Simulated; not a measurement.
## Random alloy of the wurtzite AlN-BN line, x = 0.2222 (72 atoms): geometry optimisation

Aim: bring random alloy of the wurtzite AlN-BN line, x = 0.2222 (72 atoms) to a nearby minimum of the energy and see what moves.

Main program and level: unnamed code; Kohn-Sham DFT, PBE, PAW (set soft_2), plane waves.

## 1. Set-up

The cell holds 72 atoms: 28 Al, 36 N and 8 B. Its edges and angles: a = 9.010 Å, b = 9.010 Å, c = 9.689 Å, α = 90.0°, β = 90.0°, γ = 120.0°. It derives from AlN (wurtzite AlN-BN) and BN, repeated 3×3×2. Wurtzite AlN-BN: 72 atoms, 8 of 36 Al sites given to B at random, cell and internal coordinates interpolated linearly between the end members (Vegard's rule); not relaxed, displaced by a Gaussian of 0.02 Å. Lattice constants are starting values near those of PBE.

Coordinates:

```xyz
72
Lattice="9.0104 0.0000 0.0000 -4.5052 7.8032 0.0000 0.0000 0.0000 9.6892" Properties=species:S:1:pos:R:3 pbc="T T T"
Al   -4.4727    7.7910    9.6787
N    -0.0214    1.7514    0.5299
Al    0.0349    1.7188    2.4287
N    -0.0050    0.0293    2.9571
Al    4.4987    7.7956    4.8673
N    -0.0220    1.7306    5.4030
Al    0.0008    1.7457    7.2449
N     0.0229    0.0180    7.8529
Al   -1.4837    2.5874    9.6868
N    -1.5205    4.3298    0.5866
Al   -1.5155    4.3272    2.4086
N     7.4917    2.5876    2.9980
B     7.4863    2.6057    4.8779
N    -1.4869    4.3313    5.4028
Al   -1.5167    4.3689    7.2679
N     7.4959    2.6049    7.8849
Al   -3.0010    5.2145    0.0060
N    -3.0105    6.9133    0.5690
B    -3.0076    6.9479    2.4391
N    -2.9849    5.2079    3.0160
Al    5.9918    5.2272    4.8549
N    -3.0094    6.9460    5.4191
Al   -2.9808    6.9666    7.3106
N     5.9790    5.1733    7.8328
B     3.0066    0.0176    0.0063
N     2.9630    1.7279    0.5925
Al    3.0080    1.7493    2.4179
N     2.9995    0.0037    3.0065
Al    3.0074    0.0024    4.8312
N     3.0110    1.7365    5.4432
Al    3.0274    1.7378    7.2595
N     2.9907    0.0085    7.8444
Al    1.4949    2.6020    9.6768
N     1.5157    4.3262    0.6004
Al    1.5098    4.3470    2.4004
N     1.5051    2.6159    2.9792
Al    1.4964    2.6017    4.8172
N     1.5081    4.3520    5.4034
Al    1.5087    4.3089    7.2662
N     1.4694    2.6235    7.8511
Al   -0.0005    5.1866    0.0255
N     0.0393    6.8991    0.6007
Al    0.0325    6.9430    2.3983
N     0.0173    5.1985    2.9862
B    -0.0246    5.2132    4.8605
N    -0.0124    6.9466    5.3977
Al    0.0160    6.9371    7.2632
N    -0.0020    5.2195    7.8579
B     6.0175    0.0027    0.0016
N     6.0193    1.7387    0.5896
Al    6.0007    1.6853    2.4430
N     6.0507    0.0088    2.9963
Al    1.4990    7.8008    4.8450
N     5.9844    1.7237    5.4007
Al    6.0119    1.7281    7.2768
N     6.0034    0.0197    7.8471
B     4.5490    2.5631    9.6763
N     4.5232    4.3857    0.5710
Al    4.5060    4.3306    2.4490
N     4.4994    2.6147    2.9918
Al    4.4797    2.6074    4.8547
N     4.5311    4.3329    5.4082
Al    4.5165    4.3399    7.2725
N     4.5037    2.6243    7.8503
Al    3.0416    5.2243    0.0132
N     2.9709    6.9482    0.5844
Al    3.0197    6.9571    2.4143
N     3.0200    5.1909    3.0374
B     2.9768    5.1669    4.8116
N     2.9857    6.9138    5.4597
B     2.9969    6.9094    7.2892
N     2.9917    5.1774    7.8604
```

Before any run, some limits are plain. The host structure and its lattice constant were typed by rule, without a check against the phase diagram.

## 2. Single point at the start

A single point comes first, to see the forces before anything moves.

The input, input.yaml:

```yaml
crystal:
  lattice:
    - [9.01038, 0.0, 0.0]
    - [-4.50519, 7.80322, 0.0]
    - [0.0, 0.0, 9.68924]
  atoms:
    - { symbol: Al, position: [0.00282, 0.99843, 0.99891] }
    - { symbol: "N", position: [0.10984, 0.22444, 0.05469] }
    - { symbol: Al, position: [0.11401, 0.22027, 0.25066] }
    - { symbol: "N", position: [0.00132, 0.00375, 0.30519] }
    [... 62 atom lines left out ...]
    - { symbol: Al, position: [0.78092, 0.89157, 0.24917] }
    - { symbol: "N", position: [0.66778, 0.66523, 0.31348] }
    - { symbol: B, position: [0.66145, 0.66215, 0.49659] }
    - { symbol: "N", position: [0.77437, 0.88602, 0.56348] }
    - { symbol: B, position: [0.77533, 0.88545, 0.7523] }
    - { symbol: "N", position: [0.66378, 0.6635, 0.81125] }
kpoints:
  mp_grid: { grid: [2, 2, 2] }
hamiltonian:
  xc: pbe
scf:
  occupations: { method: fermi_dirac, width: 0.025 }
output:
  forces: true
```

Launch:

```
> dft run input.yaml --threads 4 --pin off --max-ram 8192MiB --backend cpu --events-out ev --progress --plain --runs-dir out
```

Numbers of over 12 decimals in the logs are rounded to 6 here.

The log of the run:

```text
Engine: dft, aarch64-unknown-linux-gnu
Pseudopotentials: kind: paw
Pseudopotential: Al, paw, valence charge 3, recommended cutoff 420 eV (normal), Al.paw
Pseudopotential: N, paw, valence charge 5, recommended cutoff 420 eV (normal), N.paw
Pseudopotential: B, paw, valence charge 3, recommended cutoff 420 eV (normal), B.paw
Functional definition: PBE
  parameter kappa = 0.804
  parameter beta = 0.066725
  exchange = pbe_x(kappa = kappa, mu = beta*pi^2/3)
  correlation = pbe_c(beta = beta)
Crystal: 72 atoms, lattice volume = 681.250 Å³
Basis set: ecut = 420 eV, 13245 PW (Γ), exchange–correlation on 128×128×144 points (8 copies of the dense FFT grid, shifted against one another)
Bands: 216, of which v1, the nominal top of the filled ones, is band 144 counted from 1 (143 counted from 0)
Symmetry: 1 space group operations
Space group: P1 (ITA 1), of the structure as read, at distance tolerance 8.8e-5 Å
k-points: 8
Non-local potential: Al, projectors of the file, l = 0: 2, l = 1: 2, l = 2: 1
Non-local potential: N, projectors of the file, l = 0: 2, l = 1: 2, l = 2: 1
Non-local potential: B, projectors of the file, l = 0: 2, l = 1: 2, l = 2: 1
PAW form: soft (Blöchl's): semilocal exchange-correlation on the pseudo side does not see the compensation charge
PAW one-centre angular grid: Al, 110 points (default); XC on 64 Gauss nodes
PAW one-centre angular grid: N, 110 points (default); XC on 64 Gauss nodes
PAW one-centre angular grid: B, 110 points (default); XC on 64 Gauss nodes
Initial density: superposition of atomic densities (neutral atoms: chi_scale 0, normalization atom), corrected by the library's trained network
Initial wavefunctions: pseudopotential atomic-orbital guess
Functional: x = pbe(κ = 0.804, μ = 0.219515), c = pbe(β = 0.066725)
SCF iter   1: F=—  HF=-30191.845812 eV  |F-HF|=—  |Δ(HF+E_count)|=         —  Δρ=2.42e-3  dr2=6.83e-2  ethr=1.77e-3  ⟨swp⟩=5.6  Hψ=7664  notcnv=0  defer=264
preconditioner: auto → Resta (q_TF=auto, 2.364 Å⁻¹)  ε∞=4.3  [insulator: Δε(μ)=4.234 eV  Ē_g=13.370 eV  σ=0.025 eV  W_gap=1.00  n_scr=144 (ndim 8)  ℏωp=24.1 eV  f_vac=0.000  D(μ)=0.00/eV (n_scr^D=0)  ε∞_Penn≈4.3]
SCF iter   2: F=—  HF=-30191.832445 eV  |F-HF|=—  |Δ(HF+E_count)|=   1.34e-2  Δρ=1.19e-3  dr2=1.11e-2  ethr=2.37e-5  ⟨swp⟩=2.5  Hψ=2776  notcnv=0  defer=512
SCF iter   3: F=—  HF=-30191.832087 eV  |F-HF|=—  |Δ(HF+E_count)|=   3.58e-4  Δρ=4.44e-4  dr2=2.00e-3  ethr=3.85e-6  ⟨swp⟩=2.0  Hψ=1910  notcnv=0  defer=112
automatic band count: iteration 3 solves 166 bands in place of 216: the levels show a gap, and the empty bands left out lie too high to hold charge; the band table lists the bands solved (type scf.n_extra_bands for more)
SCF iter   4: F=—  HF=-30191.831965 eV  |F-HF|=—  |Δ(HF+E_count)|=   1.22e-4  Δρ=1.63e-4  dr2=1.59e-4  ethr=6.93e-7  ⟨swp⟩=2.5  Hψ=2035  notcnv=0  defer=112
SCF iter   5: F=—  HF=-30191.831958 eV  |F-HF|=—  |Δ(HF+E_count)|=   6.81e-6  Δρ=5.57e-5  dr2=1.80e-5  ethr=5.51e-8  ⟨swp⟩=2.0  Hψ=2319  notcnv=0  defer=112
SCF iter   6: F=—  HF=-30191.830339 eV  |F-HF|=—  |Δ(HF+E_count)|=   1.62e-3  Δρ=1.81e-5  dr2=1.47e-6  ethr=6.26e-9  ⟨swp⟩=2.0  Hψ=2364  notcnv=0  defer=113
SCF iter   7: F=—  HF=-30191.830339 eV  |F-HF|=—  |Δ(HF+E_count)|=   5.37e-7  Δρ=5.52e-6  dr2=1.86e-7  ethr=5.11e-10  ⟨swp⟩=2.0  Hψ=2326  notcnv=0  defer=114
SCF iter   8: F=-30191.830339 eV  HF=-30191.830339 eV  |F-HF|=6.04e-9  |Δ(HF+E_count)|=   1.58e-8  Δρ=1.83e-6  dr2=2.14e-8  ethr=3.47e-11  ⟨swp⟩=4.0  Hψ=4196  notcnv=0
SCF 1 converged in 8 iterations: F = -30191.830339 eV  dr2 = 2.14e-8
  greatest PAW one-centre occupation: 0.797 electrons in one spin orbital (limit 2), on the N atom at site 51 (counted from 0), in its partial waves of l = 0
SCF converged after 8 iterations
Free energy (F): -30191.830339 eV
Harris-Foulkes:  -30191.830339 eV  (|F-HF|=6.04e-9)
Internal energy: -30191.830339 eV  (E = F + TS)
E sigma→0 (E₀):  -30191.830339 eV
Fermi energy:    9.719606 eV
--- Per-component energies (eV) ---
  E_band       = 569.274263
  E_kinetic    = 5903.735427
  E_local      = -7823.268784  (includes V_loc(G=0)·N_el)
  E_nonlocal   = 2024.342617
  E_hartree    = 2618.467887
  E_xc         = -3587.823800
  E_vxc        = -3936.643896  (∫ρ·V_xc dr)
  E_paw        = -18322.105610  (= ΣΔE_a)
  E_vpaw       = -835.824700  (= ΣTr[D̂ρ^β])
  E_aug_tail   = 0.003498  (compensation charges beyond the density's cutoff)
  E_ewald      = -11005.181575
  E_smearing   = -0.000000  (= −TS)
  E_closure    = -0.000000  (closes the sum)
  Σ components = -30191.830339   (vs F -30191.830339, Δ=0.00e0)
--- Forces (eV/Å), atoms counted from 1 ---
  atom   1  Al    -1.38419707     0.92275506     0.25543866
  atom   2  N      0.99916569    -0.89099418     1.30117315
  atom   3  Al    -0.66803667     1.25954507    -0.71876351
  atom   4  N      3.48365165    -2.86411248     0.26867804
  atom   5  Al    -0.26421786    -0.55013752    -0.58471648
  atom   6  N     -2.82416049     2.05014831    -0.86937803
  atom   7  Al    -1.11125218     0.18538667     0.39390077
  atom   8  N     -3.10948508    -1.84045665    -1.15463289
  atom   9  Al    -0.78625406     0.64440329    -0.21160901
  atom  10  N      0.33659739    -0.04635664    -0.18206184
  atom  11  Al     0.58100267     0.23726863     0.91129868
  atom  12  N      0.41953973    -0.07583814     3.08211225
  atom  13  B      0.45602541     0.00706089    -0.98538775
  atom  14  N      2.72413911    -1.61054750    -1.67541302
[...]
atom  71  B     -0.05624543    -0.27354003    -0.57921940
  atom  72  N      0.36186671     3.84768804    -1.03268650
  max |Σ_I F_I| component: 4.32e-4 eV/Å
```

Wall time 18 s (4 threads of Arm Neoverse V2, shared host); peak memory 3.3 GiB; 71 s of CPU time.

Reading the cycles: dr2 is the Hartree energy of the density residual (eV), the measure of convergence; HF is the Harris–Foulkes estimate of the energy, which meets the free energy F at convergence.

The run gave:

```yaml
free_energy: -30191.8303 eV
free_energy_per_atom: -419.3310 eV/atom
scf_cycles: 8
r_m_s_force_component: 1.432 eV/Å
longest_force: 5.345 eV/Å
fermi_energy: 9.72 eV
```

The r.m.s. force component of 1.4 eV/Å sets the starting point.

Length of the force by element:

```tsv
element	coordination	atoms	mean length of the force (eV/Å)	spread	least	most
Al	all	28	1.14	0.401	0.309	2.01
B	all	8	0.594	0.298	0.262	1.09
N	all	36	2.97	1.50	0.365	5.34
```

## 3. Cell and atoms relaxed

Cell and atoms are freed together, to release stress as well as forces.

Edit input.yaml of step 2 so:

```diff
@@ -15 +15,5 @@
   forces: true
+relax:
+  f_tol: 0.04
+  max_steps: 150
+  cell: {}
```

The log of the run:

```text
[...]
Crystal: 72 atoms, lattice volume = 681.250 Å³
Basis set: ecut = 420 eV, 13245 PW (Γ), exchange–correlation on 128×128×144 points (8 copies of the dense FFT grid, shifted against one another)
Bands: 216, of which v1, the nominal top of the filled ones, is band 144 counted from 1 (143 counted from 0)
Symmetry: 1 space group operations
[...]
k-points: 8
[...]
SCF iter   1: F=—  HF=-30191.845812 eV  |F-HF|=—  |Δ(HF+E_count)|=         —  Δρ=2.42e-3  dr2=6.83e-2  ethr=1.77e-3  ⟨swp⟩=5.6  Hψ=7664  notcnv=0  defer=264
[...]
SCF iter   8: F=-30191.830339 eV  HF=-30191.830339 eV  |F-HF|=4.40e-9  |Δ(HF+E_count)|=   1.27e-8  Δρ=1.79e-6  dr2=2.03e-8  ethr=3.47e-11  ⟨swp⟩=3.1  Hψ=4065  notcnv=0
SCF 1 converged in 8 iterations: F = -30191.830339 eV  dr2 = 2.03e-8
[...]
relax step   1: F+E_penalty+E_count = -30191.83033915 eV  Δ(F+E_penalty+E_count) = +0.000e0 eV  max|allowed force component| = 4.443e0 eV/Å  Δτ_max = 0.0000 Å  P = +8.046 GPa  Ω = 681.250 Å³  (8 SCF iters, dr2 threshold 1.00e-7 eV, accepted)
[... from here on, the SCF cycles and remarks between the steps are left out ...]
relax step   2: F+E_penalty+E_count = -30201.08981118 eV  Δ(F+E_penalty+E_count) = -9.259e0 eV  max|allowed force component| = 2.520e0 eV/Å  Δτ_max = 0.1799 Å  P = +4.534 GPa  Ω = 677.030 Å³  energy of the carried Pulay correction = +1.410e-2 eV  (7 SCF iters, dr2 threshold 7.20e-6 eV, accepted)
relax step   3: F+E_penalty+E_count = -30204.28684470 eV  Δ(F+E_penalty+E_count) = -3.197e0 eV  max|allowed force component| = 4.973e-1 eV/Å  Δτ_max = 0.1977 Å  P = +0.210 GPa  Ω = 685.225 Å³  energy of the carried Pulay correction = -1.320e-2 eV  (7 SCF iters, dr2 threshold 7.20e-6 eV, accepted)
relax step   4: F+E_penalty+E_count = -30204.37016877 eV  Δ(F+E_penalty+E_count) = -8.332e-2 eV  max|allowed force component| = 2.636e-1 eV/Å  Δτ_max = 0.0553 Å  P = +0.031 GPa  Ω = 685.582 Å³  energy of the carried Pulay correction = -1.438e-2 eV  (6 SCF iters, dr2 threshold 7.20e-6 eV, accepted)
relax step   5: F+E_penalty+E_count = -30204.39547826 eV  Δ(F+E_penalty+E_count) = -2.531e-2 eV  max|allowed force component| = 4.604e-2 eV/Å  Δτ_max = 0.0237 Å  P = +0.061 GPa  Ω = 685.850 Å³  energy of the carried Pulay correction = -1.527e-2 eV  (5 SCF iters, dr2 threshold 4.34e-6 eV, accepted)
relax step   6: F+E_penalty+E_count = -30204.39827641 eV  Δ(F+E_penalty+E_count) = -2.798e-3 eV  max|allowed force component| = 3.713e-2 eV/Å  Δτ_max = 0.0267 Å  P = -0.029 GPa  Ω = 686.388 Å³  energy of the carried Pulay correction = -1.705e-2 eV  (7 SCF iters, dr2 threshold 1.32e-7 eV, accepted)
relax step   7: F+E_penalty+E_count = -30204.43082982 eV  Δ(F+E_penalty+E_count) = -3.255e-2 eV  max|allowed force component| = 1.853e-1 eV/Å  Δτ_max = 0.1198 Å  P = +0.047 GPa  Ω = 687.619 Å³  energy of the carried Pulay correction = -2.112e-2 eV  (9 SCF iters, dr2 threshold 8.83e-9 eV, accepted)
relax step   8: F+E_penalty+E_count = -30204.57077357 eV  Δ(F+E_penalty+E_count) = -1.399e-1 eV  max|allowed force component| = 2.506e-1 eV/Å  Δτ_max = 0.1971 Å  P = +0.151 GPa  Ω = 690.500 Å³  energy of the carried Pulay correction = -3.061e-2 eV  (7 SCF iters, dr2 threshold 2.15e-6 eV, accepted)
relax step   9: F+E_penalty+E_count = -30204.54041754 eV  Δ(F+E_penalty+E_count) = +3.036e-2 eV  max|allowed force component| = 9.191e-1 eV/Å  Δτ_max = 0.1948 Å  P = +0.143 GPa  Ω = 693.829 Å³  energy of the carried Pulay correction = -4.152e-2 eV  (7 SCF iters, dr2 threshold 3.93e-6 eV, rejected (line search))
relax step  10: F+E_penalty+E_count = -30204.62263460 eV  Δ(F+E_penalty+E_count) = -5.186e-2 eV  max|allowed force component| = 1.557e-1 eV/Å  Δτ_max = 0.0934 Å  P = -0.078 GPa  Ω = 692.535 Å³  energy of the carried Pulay correction = -3.729e-2 eV  (9 SCF iters, accepted)
relax step  11: F+E_penalty+E_count = -30204.62244149 eV  Δ(F+E_penalty+E_count) = +1.931e-4 eV  max|allowed force component| = 4.094e-1 eV/Å  Δτ_max = 0.0951 Å  P = +0.073 GPa  Ω = 693.626 Å³  energy of the carried Pulay correction = -4.086e-2 eV  (7 SCF iters, dr2 threshold 1.51e-6 eV, accepted)
relax step  12: F+E_penalty+E_count = -30204.64605497 eV  Δ(F+E_penalty+E_count) = -2.361e-2 eV  max|allowed force component| = 3.129e-2 eV/Å  Δτ_max = 0.0574 Å  P = +0.017 GPa  Ω = 693.149 Å³  energy of the carried Pulay correction = -3.930e-2 eV  (6 SCF iters, dr2 threshold 7.20e-6 eV, accepted)
relax step  13: F+E_penalty+E_count = -30204.61217588 eV  Δ(F+E_penalty+E_count) = +3.388e-2 eV  max|allowed force component| = 3.382e-1 eV/Å  Δτ_max = 0.0630 Å  P = -0.149 GPa  Ω = 692.765 Å³  energy of the carried Pulay correction = -3.804e-2 eV  (10 SCF iters, rejected (line search))
relax step  14: F+E_penalty+E_count = -30204.64611065 eV  Δ(F+E_penalty+E_count) = -5.568e-5 eV  max|allowed force component| = 1.776e-2 eV/Å  Δτ_max = 0.0047 Å  P = -0.022 GPa  Ω = 693.241 Å³  energy of the carried Pulay correction = -3.960e-2 eV  (10 SCF iters, accepted)
relax step  15: F+E_penalty+E_count = -30204.70129161 eV  Δ(F+E_penalty+E_count) = -5.518e-2 eV  max|allowed force component| = 1.812e-2 eV/Å  Δτ_max = 0.0000 Å  P = +0.131 GPa  Ω = 693.241 Å³  stress off target by 2.90e-1 GPa  SCF on the basis re-selected at this cell (its energy is not comparable with the rows above)  (6 SCF iters)
relax step  16: F+E_penalty+E_count = -30204.70025576 eV  Δ(F+E_penalty+E_count) = +1.036e-3 eV  max|allowed force component| = 6.400e-3 eV/Å  Δτ_max = 0.0040 Å  P = -0.004 GPa  Ω = 693.747 Å³  energy of the carried Pulay correction = -1.750e-3 eV  (5 SCF iters, dr2 threshold 2.10e-7 eV, accepted)
relax step  17: F+E_penalty+E_count = -30204.70178539 eV  Δ(F+E_penalty+E_count) = -1.530e-3 eV  max|allowed force component| = 6.391e-3 eV/Å  Δτ_max = 0.0000 Å  P = -0.003 GPa  Ω = 693.747 Å³  stress off target by 1.35e-2 GPa  SCF on the basis re-selected at this cell (its energy is not comparable with the rows above)  (5 SCF iters)
[...]
SCF converged after 5 iterations
Free energy (F): -30204.701785 eV
[...]
Internal energy: -30204.701785 eV  (E = F + TS)
E sigma→0 (E₀):  -30204.701785 eV
Fermi energy:    9.783638 eV
[...]
--- Forces (eV/Å), atoms counted from 1 ---
  atom   1  Al     0.00184457    -0.00103643    -0.00056505
  atom   2  N     -0.00275189    -0.00185385    -0.00049617
  atom   3  Al     0.00185131     0.00417532    -0.00064951
  atom   4  N      0.00004801    -0.00075440    -0.00051704
  atom   5  Al    -0.00145490    -0.00030548    -0.00084770
  atom   6  N     -0.00066618     0.00019481     0.00088439
  atom   7  Al     0.00138465     0.00083990     0.00128919
  atom   8  N     -0.00077153     0.00002914    -0.00047773
  atom   9  Al     0.00090302     0.00047987    -0.00157264
  atom  10  N     -0.00232005    -0.00130146    -0.00238403
  atom  11  Al     0.00547710    -0.00013935    -0.00284775
  atom  12  N      0.00000352    -0.00147798     0.00199925
  atom  13  B      0.00230210     0.00171272     0.00035594
  atom  14  N     -0.00079576    -0.00210877    -0.00156169
[...]
atom  71  B      0.00355939     0.00150226     0.00033815
  atom  72  N     -0.00033426    -0.00055952    -0.00091866
  max |Σ_I F_I| component: 3.51e-5 eV/Å
--- Stress (GPa, compression-positive) ---
       -0.005503       0.005794      -0.006470
        0.005774      -0.009200      -0.006322
       -0.006472      -0.006356       0.006782
  P = ⅓ Tr σ = -0.0026 GPa (-0.026 kbar)
--- Relaxed structure (15 steps of the walk, 13 accepted, 2 SCFs on fresh bases) ---
  F+E_penalty+E_count = -30204.70178539 eV   max|allowed force component| = 6.391e-3 eV/Å   (the final SCF, on the basis selected at the relaxed cell)
  cell:  # Å, volume = 693.7473 Å³
    - [9.119194, 0.077560, -0.077934]
    - [-4.492428, 7.813101, -0.011582]
    - [-0.083806, -0.062767, 9.690642]
  atoms:
    - { symbol: Al, position: [-0.012951, 0.996408, 1.003249] }
    - { symbol: N, position: [0.114381, 0.222339, 0.061471] }
    - { symbol: Al, position: [0.109054, 0.215754, 0.256645] }
    - { symbol: N, position: [0.00580731, -0.014325, 0.309723] }
[...]
- { symbol: N, position: [0.678486, 0.693039, 0.805853] }
```

Elapsed: 5.8 min, on 4 threads; peak memory 3.6 GiB; 23 min of CPU time.

Step by step:

```tsv
step	energy less that of the first step (eV)	largest force component (eV/Å)	pressure (GPa)	volume (Å³)
1	0.0000	4.4430	8.05	681.25
2	-9.2595	2.5199	4.53	677.03
3	-12.4565	0.4973	0.21	685.22
4	-12.5398	0.2636	0.03	685.58
5	-12.5651	0.0460	0.06	685.85
6	-12.5679	0.0371	-0.03	686.39
7	-12.6005	0.1853	0.05	687.62
8	-12.7404	0.2506	0.15	690.50
9	-12.7101	0.9191	0.14	693.83
10	-12.7923	0.1557	-0.08	692.54
11	-12.7921	0.4094	0.07	693.63
12	-12.8157	0.0313	0.02	693.15
13	-12.7818	0.3382	-0.15	692.76
14	-12.8158	0.0178	-0.02	693.24
15*	-12.8710	0.0181	0.13	693.24
16	-12.8699	0.0064	0.00	693.75
17*	-12.8714	0.0064	0.00	693.75
```

Relaxation steps marked * repeat the geometry before them on a plane-wave basis chosen anew for their cell, so energy and pressure can jump there. Relaxation steps 9, 13 were tried and not accepted.

```tsv
cell as run	before	after	change
a (Å)	9.010	9.120	+1.2 %
b (Å)	9.010	9.013	+0.0 %
c (Å)	9.689	9.691	+0.0 %
α (°)	90.00	90.15	+0.2 %
β (°)	90.00	90.99	+1.1 %
γ (°)	120.00	119.41	-0.5 %
volume (Å³/atom)	9.46	9.64	+1.8 %
```

The atoms that moved most (Å, as changes of fractional coordinates times the final cell):

```tsv
atom	dx	dy	dz	length
B25	0.487	0.254	-0.222	0.593
B45	0.420	0.232	-0.188	0.515
N18	-0.252	-0.103	0.260	0.376
N26	0.265	-0.082	-0.207	0.346
N42	0.023	0.271	-0.212	0.344
N58	-0.048	-0.324	-0.055	0.332
N14	-0.161	-0.268	-0.104	0.329
N28	-0.201	-0.137	-0.134	0.277
```

The relaxation changed the energy by -179 meV/atom, and atoms moved by 0.19 Å r.m.s., 0.59 Å at most.

[end of part 1 of 3]

[Logs are printed without paths, hosts, clocks, repeated set-up lines and the standing remarks that a program may print on its own settings, such as how far it seeks lower states.]

[Hosts, paths, dates, database ids (printed as entryN), source tags and the programs' standing remarks are cut or masked in the printed files.]
